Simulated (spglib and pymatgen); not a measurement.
## Al2NiCl8 in C2/c

Space group C2/c (No. 15); a = 17.034 Å, b = 7.846 Å, c = 11.493 Å, α = γ = 90.00°, β = 130.26°

```tsv
atom	site	symmetry	x	y	z
Al	8f	1	0.0836	0.2439	0.5314
Ni	4e	2	0.0000	0.0038	0.2500
Cl	8f	1	0.1567	0.5288	0.0549
Cl	8f	1	0.4176	0.2758	0.2816
Cl	8f	1	0.0697	0.2202	0.1890
Cl	8f	1	0.1505	0.0183	0.5150
```

Decompose the zone-centre vibrations into irreducible representations and say which are IR or Raman active.

Point group 2/m, 22 atoms in the primitive cell, 66 modes. Γ = 16Ag + 17Bg + 16Au + 17Bu. Acoustic: Au + 2Bu. IR active: 15Au + 15Bu. Raman active: 16Ag + 17Bg. Silent: none. (Labels as in phonopy's character tables, standard setting.)

State what symmetry allows for the dielectric, piezoelectric and elastic tensors.


| Quantity | Result |
|---|---|
| Point group | 2/m |
| Centre of inversion | yes |
| Chiral (Sohncke) group | no |
| Spontaneous polarisation | forbidden |
| Dielectric tensor | 4 independent; non-zero ε11, ε22, ε33, ε13 |
| Piezoelectric tensor | all zero |
| Elastic tensor | 13 independent; non-zero C11, C12, C13, C15, C22, C23, C25, C33, C35, C44, C46, C55, C66 |

(Cartesian frame: b along y, a along x; Voigt indices.)

Structure: Materials Project mp-605912, relaxed with DFT. (spglib and pymatgen; tolerance 0.01 Å.)
